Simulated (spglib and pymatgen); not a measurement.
```cif
data_RuV
_chemical_formula_sum 'V1 Ru1'
_space_group_name_H-M_alt 'Pm-3m'
_space_group_IT_number 221
_space_group_name_Hall '-P 4 2 3'
_cell_length_a 3.00283
_cell_length_b 3.00283
_cell_length_c 3.00283
_cell_angle_alpha 90.000
_cell_angle_beta 90.000
_cell_angle_gamma 90.000
loop_
_atom_site_label
_atom_site_type_symbol
_atom_site_symmetry_multiplicity
_atom_site_Wyckoff_symbol
_atom_site_fract_x
_atom_site_fract_y
_atom_site_fract_z
_atom_site_occupancy
V1 V 1 b 0.50000 0.50000 0.50000 1
Ru1 Ru 1 a 0.00000 0.00000 0.00000 1
```

Q: How many optical modes are there at Γ, of which symmetry, and which show in IR and Raman spectra?

A: Point group m-3m, 2 atoms in the primitive cell, 6 modes. Γ = 2T1u. Acoustic: T1u. IR active: T1u. Raman active: none. Silent: none. (Labels as in phonopy's character tables, standard setting.)

Structure: Materials Project mp-1395, relaxed with DFT. (spglib and pymatgen; tolerance 0.01 Å.)
